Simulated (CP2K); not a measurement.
CP2K 2026.2, DFT, PBE, Gaussian and plane waves, DZVP-MOLOPT bases, GTH-PBE potentials: cubic fluorite HfO2, atoms displaced (Hf32O64), 96 atoms. Basis and mesh were picked for this test and aren't claimed converged.

```yaml
cell: 10.16, 10.16, 10.16 Å; 90, 90, 90°
distance_to_the_nearest_atom: 2.09 to 2.20 Å
SCF method: orbital transformation (no DIAGONALIZATION or MIXING section)
task: scf
basis: Hf=DZVP-MOLOPT-SR-GTH-q12 O=DZVP-MOLOPT-SR-GTH-q6
GLOBAL/RUN_TYPE: ENERGY_FORCE
GLOBAL/PRINT_LEVEL: LOW
QS/METHOD: GPW
QS/EPS_DEFAULT: 1e-12
MGRID/CUTOFF: 400 Ry
MGRID/REL_CUTOFF: 50 Ry
SCF/SCF_GUESS: ATOMIC
SCF/EPS_SCF: 1e-06
SCF/MAX_SCF: 25
SCF/OT/MINIMIZER: DIIS
SCF/OT/PRECONDITIONER: FULL_SINGLE_INVERSE
SCF/OUTER_SCF/MAX_SCF: 12
SCF/OUTER_SCF/EPS_SCF: 1e-06
GLOBAL/PREFERRED_DIAG_LIBRARY: ELPA (default)
SCF/OT/ALGORITHM: STRICT (default)
SCF/OT/N_HISTORY_VEC: 7 (default)
MGRID/NGRIDS: 4 (default)
basis_functions: 1664
```

Hardware: AMD EPYC (Zen 5), 96 cores on 1 socket, no SMT, 12 L3 cache groups; 94 cores' worth of CPU time may be used.

Each time is the median wall time of two to five repeats, run one at a time on the otherwise empty machine; start-up is included. Unless noted, each process is bound to its own block of adjacent cores. Build: conda-forge: MPICH, OpenMP, OpenBLAS, FFTW, ScaLAPACK, ELPA, COSMA, DBCSR on BLAS. Other compilers and libraries give other times. Scratch files lie in a memory file system.

Started as
```bash
OMP_NUM_THREADS=1 mpirun -np 48 cp2k.psmp -i run.inp
```
(48 ranks, SCF/OT/PRECONDITIONER = FULL_SINGLE_INVERSE) it takes 16 s and 42 SCF steps (line-search steps included).

Question: Estimate the wall time with SCF/OT/PRECONDITIONER = FULL_SINGLE.

Answer: About 23 s (2 runs within 1 %): 1.4× as long. Most of it follows the count of iterations, 42 against 63. Change in the result: energy under 0.001 meV/atom, forces (largest component) 0.24 meV/Å.
